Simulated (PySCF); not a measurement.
Gas-phase reaction: Ge3H8 + GeCl4 ⇌ 2 GeCl2 + 2 GeH4

Method: PySCF energies plus ideal-gas RRHO corrections (1 bar). † marks an energy on the PBE0/def2-TZVP geometry and frequencies; other levels use their own. MP2 freezes the core. 6-31G* has spherical d functions here. All species are closed-shell singlets. B3LYP is the form with VWN-RPA correlation. Ge: all electrons, no relativistic terms. MP2 isn't extrapolated to the basis-set limit.

| level | ΔH°(298 K), kJ |
|---|---|
| B3LYP/def2-TZVP† | 57 |
| BLYP/def2-TZVP† | … |
| HF/6-31G* | … |
| HF/def2-TZVP† | 102 |
| MP2/def2-SVP† | … |
| PBE0/def2-SVP† | 138 |
| PBE0/def2-TZVP | … |
| ωB97X-V/def2-TZVP† | 151 |

Problem. Fill in the missing entries.

Solution. 
- BLYP/def2-TZVP†, ΔH°(298 K), kJ: 13
- HF/6-31G*, ΔH°(298 K), kJ: 99
- MP2/def2-SVP†, ΔH°(298 K), kJ: 179
- PBE0/def2-TZVP, ΔH°(298 K), kJ: 133
